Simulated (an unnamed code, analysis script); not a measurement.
## Easy axis and orbital moments of DyClO

Which way do the moments of DyClO point, and how firm is the answer?

Calculated with the unnamed code; PBE with U = 6 eV on Dy f, PAW set soft_2.

Experimental background.

For DyOCl, tetragonal PbFCl-type (polycrystalline, absorption corrected, 3.5 K), “DyOCl: a rare-earth based two-dimensional van der Waals material with strong magnetic anisotropy” (2021, arxiv:2112.12556) gives, by powder neutron diffraction, Rietveld: moment (ordered moment per Dy) 10.1 μB [refined after a correction for strong neutron absorption by Dy; total moment, including …].

In doubt: a part-filled 4f shell, where there is one, can sit in one of many states, so energies may not be the lowest and differences between runs may mislead.

## (1) The structure

Symmetry: P4/nmm, No. 129, tetragonal system. Conventional cell: a = 3.910 Å, b = 3.910 Å, c = 6.724 Å, α = 90.00°, β = 90.00°, γ = 90.00°. Nearest to Dy lie 4 O at 2.25 Å and 6 Cl at 3.09 to 3.62 Å and 4 Dy at 3.56 Å. Cl has 6 Dy at 3.09 to 3.62 Å and 4 O at 3.18 Å nearest. Nearest to O lie 4 Dy at 2.25 Å. Farther neighbours and most contacts between anions are not listed.

The cell comes from the Materials Project, a database of computed structures, and the real compound, where it exists, may take another one.

The cell of this run holds 6 atoms, 2 of them with a starting moment; values «a cell» refer to the cell of the run in question.

## (2) Collinear start 1: ferro ++

The order that a run ends on hangs on its start, so several orders are typed, some in doubled cells, and the lowest is carried on. The program's own search can turn an unstable start over.

File input.yaml:

```yaml
crystal:
  lattice:
    - [3.910189, 0.0, 0.0]
    - [0.0, 3.910189, 0.0]
    - [0.0, 0.0, 6.723644]
  atoms:
    - { symbol: Dy, position: [0.0, 0.5, 0.166866], spin: 5.0 }
    - { symbol: Dy, position: [0.5, 0.0, 0.833134], spin: 5.0 }
    - { symbol: Cl, position: [0.0, 0.5, 0.627766] }
    - { symbol: Cl, position: [0.5, 0.0, 0.372234] }
    - { symbol: O, position: [0.0, 0.0, 0.0] }
    - { symbol: O, position: [0.5, 0.5, 0.0] }
magnetization:
  spin_polarized: true
kpoints:
  mp_grid: { grid: [6, 6, 4] }
hamiltonian:
  xc: pbe
  hubbard: { sites: [{ species: Dy, l: f, u_eff: 6.0 }] }
scf:
  occupations: { method: fermi_dirac, width: 0.05 }
  max_iter: 120
  convergence: { dr2_threshold: 1.0e-08 }
output:
  write_density: true
  write_potential: true
  elf: true
  volumetric_format: npy
```

Command:

```console
$ dft run input.yaml --threads 2 --pin off --max-ram 5120MiB --backend cpu --events-out ev --progress --plain --runs-dir out
```

Numbers of over 12 decimals in the logs are rounded to 6 here.

The log of the run:

```text
Dy: projections on atomic orbitals take those of the free atom [Kr 4d10] 4f10 5s2 5p6 5d0 6s2, of charge +0.00 (hamiltonian.pseudopotentials.projection_atoms); the dataset's partial waves leave at most 3.1e-4 of an orbital's norm unspanned inside its sphere
Cl: projections on atomic orbitals take those of the free atom [Ne] 3s2 3p5, of charge +0.00 (hamiltonian.pseudopotentials.projection_atoms); the dataset's partial waves leave at most 2.1e-7 of an orbital's norm unspanned inside its sphere
O: projections on atomic orbitals take those of the free atom [He] 2s2 2p4, of charge +0.00 (hamiltonian.pseudopotentials.projection_atoms); the dataset's partial waves leave at most 1.9e-8 of an orbital's norm unspanned inside its sphere
Engine: dft, aarch64-unknown-linux-gnu
Pseudopotentials: kind: paw
Pseudopotential: Dy, paw, valence charge 20, recommended cutoff 420 eV (normal), Dy.paw
Pseudopotential: Cl, paw, valence charge 7, recommended cutoff 420 eV (normal), Cl.paw
Pseudopotential: O, paw, valence charge 6, recommended cutoff 420 eV (normal), O.paw
Functional definition: PBE
  parameter kappa = 0.804
  parameter beta = 0.066725
  exchange = pbe_x(kappa = kappa, mu = beta*pi^2/3)
  correlation = pbe_c(beta = beta)
Crystal: 6 atoms, lattice volume = 102.802 Å³
Basis set: ecut = 420 eV, 2047 PW (Γ)
Bands: 48, of which v1, the nominal top of the filled ones, is band 33 counted from 1 (32 counted from 0)
Symmetry: 16 space group operations
Space group: P4/nmm (ITA 129), of the structure as read, at distance tolerance 4.7e-5 Å
Magnetic group: BNS 129.411 (UNI 1071), of the structure as read, at distance tolerance 4.7e-5 Å
k-points: 30 of 144
Non-local potential: Dy, projectors of the file, l = 0: 3, l = 1: 2, l = 2: 2, l = 3: 3
Non-local potential: Cl, projectors of the file, l = 0: 2, l = 1: 2, l = 2: 2
Non-local potential: O, projectors of the file, l = 0: 2, l = 1: 2, l = 2: 1
PAW form: soft (Blöchl's): semilocal exchange-correlation on the pseudo side does not see the compensation charge
PAW one-centre angular grid: Dy, 590 points (default); XC on 64 Gauss nodes
PAW one-centre angular grid: Cl, 110 points (default); XC on 64 Gauss nodes
PAW one-centre angular grid: O, 110 points (default); XC on 64 Gauss nodes
Initial density: superposition of atomic densities (chi_scale 0.1, normalization cell, long waves kept (reshape's long-wave potential 0.07 eV rms))
Initial wavefunctions: pseudopotential atomic-orbital guess
Functional: x = pbe(κ = 0.804, μ = 0.219515), c = pbe(β = 0.066725)
SCF iter   1: F=—  HF=-24518.611477 eV  |F-HF|=—  |Δ(HF+E_count)|=         —  Δρ=4.89e-2 (↑4.89e-2 ↓4.30e-2)  dr2=1.53e1  dr2_m=7.29e-1  M=9.783 μB ∫|m|=9.786 μB  β_m=0.30  ethr=3.10e-3  ⟨swp⟩=5.6  Hψ=10206  notcnv=0  defer=51
preconditioner: auto → Kerker (q_TF=auto, 2.534 Å⁻¹)  [metal: Δε(μ)=0.013 eV  Ē_g=14.771 eV  σ=0.050 eV  W_gap=0.06  n_scr=36 (ndim 8)  ℏωp=28.8 eV  f_vac=0.000  D(μ)=2.62/eV (n_scr^D=16)]
spin=Collinear: Kerker preconditioning applied to the charge; magnetization (m = ρ↑ − ρ↓) channel mixes plain (no charge-response kernel on spin).
SCF iter   2: F=—  HF=-24516.741449 eV  |F-HF|=—  |Δ(HF+E_count)|=    1.87e0  Δρ=4.18e-2 (↑3.26e-2 ↓4.18e-2)  dr2=6.23e0  dr2_m=7.35e-1  M=9.988 μB ∫|m|=9.989 μB  β_m=0.65  ethr=3.10e-3  ⟨swp⟩=3.2  Hψ=4568  notcnv=0  defer=1
preconditioner: auto → Resta (q_TF=auto, 2.534 Å⁻¹)  ε∞=4.9  [insulator: Δε(μ)=3.146 eV  Ē_g=14.588 eV  σ=0.050 eV  W_gap=0.69  n_scr=36 (ndim 8)  ℏωp=28.8 eV  f_vac=0.000  D(μ)=0.42/eV (n_scr^D=0)  ε∞_Penn≈4.9]
spin=Collinear: Resta preconditioning applied to the charge; magnetization (m = ρ↑ − ρ↓) channel mixes plain (no charge-response kernel on spin).
SCF iter   3: F=—  HF=-24517.393873 eV  |F-HF|=—  |Δ(HF+E_count)|=   6.52e-1  Δρ=1.57e-2 (↑1.57e-2 ↓9.27e-3)  dr2=1.74e0  dr2_m=1.77e-2  M=10.000 μB ∫|m|=10.117 μB  β_m=0.60  ethr=3.10e-3  ⟨swp⟩=3.5  Hψ=6427  notcnv=0  defer=1
SCF iter   4: F=—  HF=-24516.216508 eV  |F-HF|=—  |Δ(HF+E_count)|=    1.18e0  Δρ=1.05e-2 (↑6.06e-3 ↓1.05e-2)  dr2=5.87e-1  dr2_m=4.23e-2  M=10.000 μB ∫|m|=10.155 μB  β_m=0.58  ethr=2.64e-3  ⟨swp⟩=3.2  Hψ=6249  notcnv=0
SCF iter   5: F=—  HF=-24516.154878 eV  |F-HF|=—  |Δ(HF+E_count)|=   6.16e-2  Δρ=8.18e-3 (↑4.32e-3 ↓8.18e-3)  dr2=2.71e-1  dr2_m=2.18e-2  M=10.000 μB ∫|m|=10.154 μB  β_m=0.79  ethr=8.89e-4  ⟨swp⟩=3.3  Hψ=4370  notcnv=0  defer=2
SCF iter   6: F=—  HF=-24516.135792 eV  |F-HF|=—  |Δ(HF+E_count)|=   1.91e-2  Δρ=3.72e-3 (↑3.62e-3 ↓3.72e-3)  dr2=4.30e-2  dr2_m=1.01e-3  M=10.000 μB ∫|m|=10.138 μB  β_m=0.68  ethr=4.11e-4  ⟨swp⟩=4.2  Hψ=6515  notcnv=0  defer=1
SCF iter   7: F=—  HF=-24516.141567 eV  |F-HF|=—  |Δ(HF+E_count)|=   5.77e-3  Δρ=1.22e-3 (↑9.50e-4 ↓1.22e-3)  dr2=5.48e-3  dr2_m=1.58e-4  M=10.000 μB ∫|m|=10.126 μB  β_m=0.74  ethr=6.52e-5  ⟨swp⟩=3.1  Hψ=5866  notcnv=0  defer=1
SCF iter   8: F=—  HF=-24516.144453 eV  |F-HF|=—  |Δ(HF+E_count)|=   2.89e-3  Δρ=6.99e-4 (↑2.50e-4 ↓6.99e-4)  dr2=6.05e-4  dr2_m=1.31e-4  M=10.000 μB ∫|m|=10.108 μB  β_m=0.87  ethr=8.30e-6  ⟨swp⟩=2.6  Hψ=5415  notcnv=0
SCF iter   9: F=—  HF=-24516.144793 eV  |F-HF|=—  |Δ(HF+E_count)|=   3.40e-4  Δρ=1.29e-4 (↑1.29e-4 ↓9.45e-5)  dr2=1.04e-4  dr2_m=1.30e-6  M=10.000 μB ∫|m|=10.100 μB  β_m=0.93  ethr=9.16e-7  ⟨swp⟩=2.2  Hψ=5024  notcnv=0
Symmetry: 8 space group operations
k-points: 30 of 144 (time reversal used)
Initial density: handed on by an earlier stage of this run
SCF iter   1: F=—  HF=-24516.249915 eV  |F-HF|=—  |Δ(HF+E_count)|=         —  Δρ=2.25e-2 (↑3.19e-4 ↓2.25e-2)  dr2=8.07e-2  dr2_m=1.20e-1  M=10.000 μB ∫|m|=10.085 μB  ethr=1.52e-6  ⟨swp⟩=8.8  Hψ=15952  notcnv=0  defer=157
iteration 1: the SCF starts in the orbital order of the open f shells that the search before it chose, by its bands or by converging an SCF in each of two, with that order's moments; no other order was found more than 0.2 meV higher (one found slightly lower counts as degenerate)
preconditioner: auto → Resta (q_TF=auto, 2.534 Å⁻¹)  ε∞=5.1  [insulator: Δε(μ)=4.939 eV  Ē_g=14.303 eV  σ=0.050 eV  W_gap=1.00  n_scr=36 (ndim 8)  ℏωp=28.8 eV  f_vac=0.004  D(μ)=0.00/eV (n_scr^D=0)  ε∞_Penn≈5.1]
spin=Collinear: Resta preconditioning applied to the charge; magnetization (m = ρ↑ − ρ↓) channel mixes plain (no charge-response kernel on spin).
[...]
SCF iter  32: F=—  HF=-24516.271414 eV  |F-HF|=—  |Δ(HF+E_count)|=   1.59e-6  Δρ=3.36e-5 (↑7.81e-6 ↓3.36e-5)  dr2=3.87e-7  dr2_m=2.22e-7  M=10.000 μB ∫|m|=10.102 μB  β_m=0.00  ethr=4.30e-12  ⟨swp⟩=4.3  Hψ=8385  notcnv=0
SCF iter  33: F=—  HF=-24516.271413 eV  |F-HF|=—  |Δ(HF+E_count)|=   1.75e-6  Δρ=2.83e-5 (↑6.64e-6 ↓2.83e-5)  dr2=3.47e-7  dr2_m=1.90e-7  M=10.000 μB ∫|m|=10.102 μB  β_m=0.01  ethr=4.30e-12  ⟨swp⟩=4.1  Hψ=8131  notcnv=0
SCF iter  34: F=—  HF=-24516.271415 eV  |F-HF|=—  |Δ(HF+E_count)|=   2.28e-6  Δρ=2.23e-5 (↑8.56e-6 ↓2.23e-5)  dr2=3.20e-7  dr2_m=1.21e-7  M=10.000 μB ∫|m|=10.102 μB  β_m=0.01  ethr=4.30e-12  ⟨swp⟩=4.0  Hψ=7958  notcnv=0
SCF iter  35: F=—  HF=-24516.271416 eV  |F-HF|=—  |Δ(HF+E_count)|=   6.79e-7  Δρ=2.73e-5 (↑1.23e-5 ↓2.73e-5)  dr2=5.13e-7  dr2_m=1.62e-7  M=10.000 μB ∫|m|=10.102 μB  β_m=0.00  ethr=4.30e-12  ⟨swp⟩=3.2  Hψ=6692  notcnv=0
SCF iter  36: F=—  HF=-24516.271416 eV  |F-HF|=—  |Δ(HF+E_count)|=   3.05e-7  Δρ=2.40e-5 (↑1.11e-5 ↓2.40e-5)  dr2=4.73e-7  dr2_m=1.30e-7  M=10.000 μB ∫|m|=10.102 μB  β_m=0.01  ethr=4.30e-12  ⟨swp⟩=3.0  Hψ=6522  notcnv=0
SCF iter  37: F=—  HF=-24516.271417 eV  |F-HF|=—  |Δ(HF+E_count)|=   5.36e-7  Δρ=1.70e-5 (↑1.05e-5 ↓1.70e-5)  dr2=3.05e-7  dr2_m=6.12e-8  M=10.000 μB ∫|m|=10.102 μB  β_m=0.22  ethr=4.30e-12  ⟨swp⟩=4.0  Hψ=8015  notcnv=0
SCF iter  38: F=—  HF=-24516.271417 eV  |F-HF|=—  |Δ(HF+E_count)|=   2.81e-7  Δρ=9.34e-6 (↑6.70e-6 ↓9.34e-6)  dr2=1.36e-7  dr2_m=1.80e-8  M=10.000 μB ∫|m|=10.102 μB  β_m=0.35  ethr=4.30e-12  ⟨swp⟩=3.3  Hψ=6924  notcnv=0
SCF iter  39: F=—  HF=-24516.271418 eV  |F-HF|=—  |Δ(HF+E_count)|=   1.24e-6  Δρ=6.01e-6 (↑2.97e-6 ↓6.01e-6)  dr2=4.88e-8  dr2_m=8.33e-9  M=10.000 μB ∫|m|=10.102 μB  β_m=0.72  ethr=4.30e-12  ⟨swp⟩=3.9  Hψ=7825  notcnv=0
SCF iter  40: F=—  HF=-24516.271419 eV  |F-HF|=—  |Δ(HF+E_count)|=   6.18e-7  Δρ=3.04e-6 (↑2.70e-6 ↓3.04e-6)  dr2=2.03e-8  dr2_m=5.89e-10  M=10.000 μB ∫|m|=10.102 μB  β_m=0.75  ethr=4.30e-12  ⟨swp⟩=4.0  Hψ=7801  notcnv=0
SCF iter  41: F=-24516.271419 eV  HF=-24516.271419 eV  |F-HF|=7.32e-9  |Δ(HF+E_count)|=   1.69e-8  Δρ=1.97e-6 (↑1.45e-6 ↓1.97e-6)  dr2=9.37e-9  dr2_m=1.69e-10  M=10.000 μB ∫|m|=10.102 μB  ethr=4.30e-12  ⟨swp⟩=3.1  Hψ=10337  notcnv=0
SCF 1 converged in 41 iterations: F = -24516.271419 eV  dr2 = 9.37e-9
  greatest PAW one-centre occupation: 1.000 electrons in one spin orbital (limit 2), on the Dy atom at site 1 (counted from 0), in its partial waves of l = 0
SCF converged after 50 iterations (9 of them in the search for the orbital order of the open f shells)
Magnetization: 10.0000 μB (38.0000 up, 28.0000 down)
Absolute magnetization: 10.0979 μB (∫|ρ↑−ρ↓|, with the PAW one-centre terms)
Spin contamination: 0.0092 ħ² per cell (⟨S²⟩ above its minimum at these occupations)
Per-site moments (μB) at R_I (Å): [(4.912650, 0.929834), (4.912650, 0.929834), (-0.00588404, 1.274849), (-0.00588404, 1.274849), (-0.013206, 0.929834), (-0.013206, 0.929834)]
Free energy (F): -24516.271419 eV
Harris-Foulkes:  -24516.271419 eV  (|F-HF|=7.32e-9)
Internal energy: -24516.271419 eV  (E = F + TS)
E sigma→0 (E₀):  -24516.271419 eV
Fermi energy:    10.935181 eV
--- Per-component energies (eV) ---
  E_band       = -76.640462
  E_kinetic    = 1427.135376
  E_local      = -8916.176682  (includes V_loc(G=0)·N_el)
  E_nonlocal   = 1652.689200
  E_hartree    = 3685.624741
  E_xc         = -740.341050
  E_vxc        = -869.166376  (∫ρ·V_xc dr)
  E_hubbard    = 0.540335  (on-site DFT+U / exact-exchange correction)
  E_vhub       = -53.073243  (the Hubbard potential's part of the band-sum identity)
  E_paw        = -15425.945740  (= ΣΔE_a)
  E_vpaw       = -689.304688  (= ΣTr[D̂ρ^β])
  E_aug_tail   = 0.005062  (compensation charges beyond the density's cutoff)
  E_ewald      = -6199.802659
  E_smearing   = -0.000000  (= −TS)
  E_closure    = 0.000000  (closes the sum)
  Σ components = -24516.271419   (vs F -24516.271419, Δ=0.00e0)
--- Band table (eV; the first three rows and the last of 60) ---
  k-point 0 ↑: bands = [... 29 lower, 6.7657, 6.7841, 7.1184, 7.1184, 8.0941, 8.0941, 8.5687, 9.1047, ... 11 higher]
  k-point 1 ↑: bands = [... 29 lower, 6.7580, 7.0231, 7.0231, 7.0981, 8.2585, 8.2585, 8.3926, 9.0245, ... 11 higher]
  k-point 2 ↑: bands = [... 29 lower, 6.7500, 6.9372, 6.9372, 7.4028, 8.1540, 8.4528, 8.4528, 8.9008, ... 11 higher]
  k-point 29 ↓: bands = [... 29 lower, 13.0467, 13.0719, 13.0719, 13.3862, 13.3862, 13.6465, 13.6465, 13.9643, ... 11 higher]
Occupation matrices written to <dir>
```

Elapsed: 3.8 min, on 2 threads of Arm Neoverse N1, shared host; peak memory 0.58 GiB.

It ends ferromagnetic, with 4.91 μB on the largest site.

## (3) Collinear start 2: antiferro +-

The density is converged from the given moments; the state reached depends on that start.

input.yaml, the sections that differ from step 2:

```yaml
crystal:
  lattice:
    - [3.910189, 0.0, 0.0]
    - [0.0, 3.910189, 0.0]
    - [0.0, 0.0, 6.723644]
  atoms:
    - { symbol: Dy, position: [0.0, 0.5, 0.166866], spin: 5.0 }
    - { symbol: Dy, position: [0.5, 0.0, 0.833134], spin: -5.0 }
    - { symbol: Cl, position: [0.0, 0.5, 0.627766] }
    - { symbol: Cl, position: [0.5, 0.0, 0.372234] }
    - { symbol: O, position: [0.0, 0.0, 0.0] }
    - { symbol: O, position: [0.5, 0.5, 0.0] }
# magnetization, kpoints, hamiltonian, scf: as in step 2
# output: removed
```

The log of the run:

```text
[...]
Crystal: 6 atoms, lattice volume = 102.802 Å³
Basis set: ecut = 420 eV, 2047 PW (Γ)
Bands: 48, of which v1, the nominal top of the filled ones, is band 33 counted from 1 (32 counted from 0)
Symmetry: 8 space group operations
[...]
k-points: 30 of 144 (time reversal used)
[...]
k-point 1 ↑: bands = [... 29 lower, 8.3056, 8.3903, 9.0503, 9.0803, 12.7950, 13.0985, 13.3622, 13.5995, ... 11 higher]
  k-point 2 ↑: bands = [... 29 lower, 8.4538, 8.4569, 8.9389, 8.9865, 12.8012, 13.0976, 13.3619, 13.5983, ... 11 higher]
  k-point 38 ↓: bands = [... 29 lower, 8.2787, 8.3363, 8.3895, 8.4759, 13.0451, 13.1089, 13.3472, 13.6522, ... 11 higher]
Occupation matrices written to <dir>
[key lines of the parts left out:]
SCF converged after 33 iterations (8 of them in the search for the orbital order of the open f shells)
Magnetization: 0.0000 μB (33.0000 up, 33.0000 down)
Free energy (F): -24516.273937 eV
Fermi energy:    10.934112 eV
```

The job ended after 3.3 min (2 threads; peak memory 0.65 GiB).

It ends antiferromagnetic, with 4.91 μB on the largest site.

## (4) Collinear start 3: antiferro q=(0,0,1/2) +-+-

input.yaml, the sections that differ from step 3:

```yaml
crystal:
  lattice:
    - [3.910189, 0.0, 0.0]
    - [0.0, 3.910189, 0.0]
    - [0.0, 0.0, 13.447288]
  atoms:
    - { symbol: Dy, position: [0.0, 0.5, 0.083433], spin: 5.0 }
    - { symbol: Dy, position: [0.0, 0.5, 0.583433], spin: -5.0 }
    - { symbol: Dy, position: [0.5, 0.0, 0.416567], spin: 5.0 }
    - { symbol: Dy, position: [0.5, 0.0, 0.916567], spin: -5.0 }
    - { symbol: Cl, position: [0.0, 0.5, 0.313883] }
    - { symbol: Cl, position: [0.0, 0.5, 0.813883] }
    - { symbol: Cl, position: [0.5, 0.0, 0.186117] }
    - { symbol: Cl, position: [0.5, 0.0, 0.686117] }
    - { symbol: O, position: [0.0, 0.0, 0.0] }
    - { symbol: O, position: [0.0, 0.0, 0.5] }
    - { symbol: O, position: [0.5, 0.5, 0.0] }
    - { symbol: O, position: [0.5, 0.5, 0.5] }
kpoints:
  mp_grid: { grid: [6, 6, 2] }
# magnetization, hamiltonian, scf: as in step 3
```

The log of the run:

```text
Dy: projections on atomic orbitals take those of the free atom [Kr 4d10] 4f10 5s2 5p6 5d0 6s2, of charge +0.00 (hamiltonian.pseudopotentials.projection_atoms); the dataset's partial waves leave at most 3.1e-4 of an orbital's norm unspanned inside its sphere
Cl: projections on atomic orbitals take those of the free atom [Ne] 3s2 3p5, of charge +0.00 (hamiltonian.pseudopotentials.projection_atoms); the dataset's partial waves leave at most 2.1e-7 of an orbital's norm unspanned inside its sphere
[...]
SCF iter  32: F=—  HF=-49032.547877 eV  |F-HF|=—  |Δ(HF+E_count)|=   1.49e-5  Δρ=5.76e-6 (↑5.76e-6 ↓5.76e-6)  dr2=3.39e-8  dr2_m=3.22e-8  M=0.000 μB ∫|m|=20.196 μB  β_m=0.14  ethr=4.09e-12  ⟨swp⟩=5.8  Hψ=12300  notcnv=0
SCF iter  33: F=—  HF=-49032.547890 eV  |F-HF|=—  |Δ(HF+E_count)|=   1.38e-5  Δρ=2.16e-5 (↑2.15e-5 ↓2.16e-5)  dr2=4.77e-7  dr2_m=4.58e-7  M=0.000 μB ∫|m|=20.197 μB  β_m=0.09  ethr=4.09e-12  ⟨swp⟩=7.5  Hψ=13852  notcnv=0  recentre
SCF iter  34: F=—  HF=-49032.547886 eV  |F-HF|=—  |Δ(HF+E_count)|=   4.08e-6  Δρ=2.38e-5 (↑2.38e-5 ↓2.38e-5)  dr2=5.32e-7  dr2_m=5.78e-7  M=0.000 μB ∫|m|=20.197 μB  β_m=0.08  ethr=4.09e-12  ⟨swp⟩=5.0  Hψ=9887  notcnv=0
```

Run time: 9.3 min. Hardware: 2 threads; peak memory 1 GiB.

The run was cut off at the time left to it in the session, and no result is taken from it.

## (5) Collinear start 4: antiferro q=(0,0,1/2) +--+

Changes to input.yaml since step 4:

```diff
@@ -8,4 +8,4 @@
     - { symbol: Dy, position: [0.0, 0.5, 0.583433], spin: -5.0 }
-    - { symbol: Dy, position: [0.5, 0.0, 0.416567], spin: 5.0 }
-    - { symbol: Dy, position: [0.5, 0.0, 0.916567], spin: -5.0 }
+    - { symbol: Dy, position: [0.5, 0.0, 0.416567], spin: -5.0 }
+    - { symbol: Dy, position: [0.5, 0.0, 0.916567], spin: 5.0 }
     - { symbol: Cl, position: [0.0, 0.5, 0.313883] }
```

The log of the run:

```text
Dy: projections on atomic orbitals take those of the free atom [Kr 4d10] 4f10 5s2 5p6 5d0 6s2, of charge +0.00 (hamiltonian.pseudopotentials.projection_atoms); the dataset's partial waves leave at most 3.1e-4 of an orbital's norm unspanned inside its sphere
Cl: projections on atomic orbitals take those of the free atom [Ne] 3s2 3p5, of charge +0.00 (hamiltonian.pseudopotentials.projection_atoms); the dataset's partial waves leave at most 2.1e-7 of an orbital's norm unspanned inside its sphere
[...]
SCF iter  33: F=—  HF=-49032.542765 eV  |F-HF|=—  |Δ(HF+E_count)|=   5.56e-7  Δρ=1.33e-6 (↑1.33e-6 ↓1.19e-6)  dr2=6.58e-9  dr2_m=2.99e-10  M=0.000 μB ∫|m|=20.189 μB  β_m=0.74  ethr=4.39e-12  ⟨swp⟩=5.1  Hψ=18414  notcnv=0
iter 34 met the thresholds in force, and the SCF goes on: an eigenvalue changes by 0.08 meV, over its tolerance of 0.06 meV (output.eigenvalues, Limitations)
SCF iter  34: F=-49032.542765 eV  HF=-49032.542765 eV  |F-HF|=1.65e-9  |Δ(HF+E_count)|=   1.71e-8  Δρ=6.77e-7 (↑5.71e-7 ↓6.77e-7)  dr2=2.56e-9  dr2_m=4.88e-11  M=0.000 μB ∫|m|=20.189 μB  β_m=0.73  ethr=4.39e-12  ⟨swp⟩=5.0  Hψ=12400  notcnv=0
Error: SIGTERM received: cancelled by the caller after 34 completed SCF iterations
```

The job ended after 9.3 min (2 threads; peak memory 1 GiB).

The run was cut off at the time left to it in the session, and no result is taken from it.

## (6) Which start is lowest

```csv
typed order,atoms,final state,energy (meV/atom),largest moment (μB)
ferro ++,6,ferromagnetic,0.42,4.91
antiferro +-,6,antiferromagnetic,0.00,4.91
```

The session goes on from the lowest state with moments found, typed antiferro +-.

Spin moment in the atom's sphere by atom:

```csv
atom,spin moment in the atom's sphere (μB)
Dy1,4.91
Dy2,-4.91
Cl3,0.00
Cl4,0.00
O5,0.00
O6,0.00
```

Tables count atoms from 1; parts of the log count from 0.

The folder named start holds the saved collinear state.

(Continued in part 2 of 2.)

[Logs and program files are shortened in this print: banners, set-up blocks, solver, clock and traceback lines can be left out without a mark of their own.]

[Logs are printed without paths, hosts, clocks, repeated set-up lines and the standing remarks that a program may print on its own settings, such as how far it seeks lower states.]

[Hosts, paths, dates, database ids (printed as entryN), source tags and the programs' standing remarks are cut or masked in the printed files.]
